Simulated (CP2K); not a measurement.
Two runs for the N K edge of 2-trifluoromethylimidazole. Run A: CP2K XAS_TDP, all-electron GAPW, PBEh(45%), aug-cc-pVDZ, TDA, no relativity. Run B differs in one setting.

First lines with a strength over 0.0015. A:

| atom | energy (eV) | states | strength, one atom |
| --- | --- | --- | --- |
| N6 (bonded to 2 C) | 395.49 | 1 | 0.0509 |
|  | 398.72 | 1 | 0.0031 |
|  | 399.90 | 1 | 0.0021 |
|  | 401.59 | 1 | 0.0120 |
|  | 401.97 | 1 | 0.0080 |
| N9 (bonded to 2 C and H) | 398.02 | 1 | 0.0354 |
|  | 399.88 | 1 | 0.0153 |
|  | 402.01 | 1 | 0.0080 |
|  | 402.50 | 1 | 0.0027 |
|  | 402.81 | 1 | 0.0224 |

B:

| atom | energy (eV) | states | strength, one atom |
| --- | --- | --- | --- |
| N6 (bonded to 2 C) | 400.43 | 1 | 0.0503 |
|  | 403.66 | 1 | 0.0030 |
|  | 404.84 | 1 | 0.0021 |
|  | 406.53 | 1 | 0.0119 |
|  | 406.91 | 1 | 0.0079 |
| N9 (bonded to 2 C and H) | 402.87 | 1 | 0.0350 |
|  | 404.73 | 1 | 0.0151 |
|  | 406.86 | 1 | 0.0079 |
|  | 407.35 | 1 | 0.0026 |
|  | 407.66 | 1 | 0.0221 |

**Question.** Which was it: the functional, scalar relativity switched on, GW2X switched on, the basis?

GW2X switched on. GW2X shifts an atom's lines together and keeps their spacings. Against PBEh(45%) in aug-cc-pVDZ, the leading lines move by +4.94 eV (N6, to 400.43) and +4.85 eV (N9, to 402.87).

Measured cost of this study's runs, whether or not they are used above (CP2K, core-level spectrum, PBEh(45%), all-electron, C4H3F3N2, 12 atoms, basis aug-cc-pVDZ): 2 runs, 37 to 93 s each, on 2 threads of Arm Neoverse V2, shared host.

[Hosts, paths, dates, database ids (printed as entryN), source tags and the programs' standing remarks are cut or masked in the printed files.]
